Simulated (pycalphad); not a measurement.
# Phase fractions of Cu-96.3Al (at.%)

All values are pycalphad results on the COST 507 light-alloy database (1999) (1 atm), not direct measurements. The data set is of 1999 and partly superseded. Phase fractions are per mole of atoms.

```csv
T (K),LIQUID,FCC_A1,ALCU_THETA
950,1.000,-,-
850,0.176,0.824,-
750,-,0.923,0.077
650,-,0.901,0.099
550,-,0.893,0.107
```

Database names, with the compositions (at.%) that they take in these runs: ALCU_THETA: Al 67 Cu 32. FCC_A1 is fcc.
